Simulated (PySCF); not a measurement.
Gas-phase reaction: 3 I2 + 4 InCl = 2 InI3 + 2 InCl2

Method: PySCF energies (xtb for GFN2) plus ideal-gas RRHO corrections (1 bar). † marks an energy on the PBE0/def2-TZVP geometry and frequencies; other levels use their own. MP2 freezes the core. Open shells (unrestricted): InCl2 (multiplicity 2); the rest are closed-shell singlets. GFN2 has no spin-polarisation term. B3LYP is the form with VWN-RPA correlation. I, In: scalar-relativistic def2 core potential, no spin-orbit coupling. InCl2: computed as isolated molecules; such fragments, hydroxides, amides, oligomers or adducts are transient or little studied in the gas. MP2 isn't extrapolated to the basis-set limit.

```
level              ΔH°(298 K), kJ
-----------------  --------------
B3LYP/def2-TZVP†             -283
GFN2-xTB                        ?
M06-2X/def2-TZVP†               ?
MP2/def2-SVP†                   ?
MP2/def2-TZVPP†              -435
PBE/def2-TZVP†               -324
```

Task: What belongs in the gaps?

Result: 
- GFN2-xTB, ΔH°(298 K), kJ: -244
- M06-2X/def2-TZVP†, ΔH°(298 K), kJ: -463
- MP2/def2-SVP†, ΔH°(298 K), kJ: -562
